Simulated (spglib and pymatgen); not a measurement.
Pr2Co3Ge5: a form to analyse

The cell below is in an arbitrary setting: basis, origin, orientation and order of atoms are not standard.

```xyz
20
Lattice="-7.7123 -2.7821 1.3816 -7.7733 2.4796 -1.2792 6.3686 -13.7451 -1.5386" Properties=species:S:1:pos:R:3 pbc="T T T"
Co    -5.4865     0.2598    -1.0608
Co    -2.9197   -11.3174    -1.5166
Co    -2.8407   -13.9297    -0.1507
Co     1.0698    -8.9797    -0.4494
Co    -0.2319    -5.8231    -0.3159
Co    -4.1847    -2.8968    -1.1944
Ge    -9.0842    -2.3530     0.2707
Ge    -0.8677    -7.8922    -1.3238
Ge    -0.9866   -12.7961    -1.3113
Ge   -11.3671    -1.0077    -0.1904
Ge    -3.5489    -0.8277    -0.1865
Ge    -8.5352    -8.0147    -1.2175
Ge    -6.0973    -7.0848     0.5657
Ge    -3.0448    -9.1490    -0.3994
Ge    -4.7738   -12.4510    -0.3560
Ge    -6.0317    -4.4173    -0.6944
Pr    -5.8299    -9.6184    -1.2667
Pr    -1.0794    -2.6949    -0.7587
Pr    -3.3372    -6.0250    -0.7516
Pr    -7.7038   -13.1492    -1.6798
```

Problem. Determine the space group and list the independent atoms.

Solution. Monoclinic, point group 2/m, Pearson symbol mS40; the primitive cell holds 20 atoms. Sites, in one of the equivalent choices of origin:

Space group C2/c (No. 15); a = 11.375 Å, b = 11.977 Å, c = 5.897 Å, α = 90.00°, β = 120.31°, γ = 90.00°

| atom | site | symmetry | x | y | z |
|---|---|---|---|---|---|
| Pr | 8f | 1 | 0.2654 | 0.1365 | 0.2652 |
| Co | 8f | 1 | 0.1019 | 0.3620 | 0.1143 |
| Co | 4e | 2 | 0.0000 | 0.0026 | 0.2500 |
| Ge | 8f | 1 | 0.1623 | 0.0952 | 0.6652 |
| Ge | 4e | 2 | 0.0000 | 0.2228 | 0.2500 |
| Ge | 4e | 2 | 0.0000 | 0.5052 | 0.2500 |
| Ge | 4e | 2 | 0.0000 | 0.2309 | 0.7500 |

Coordinates from mp-1190002 of the Materials Project (computed, not measured). By spglib and pymatgen, symprec 0.01 Å.
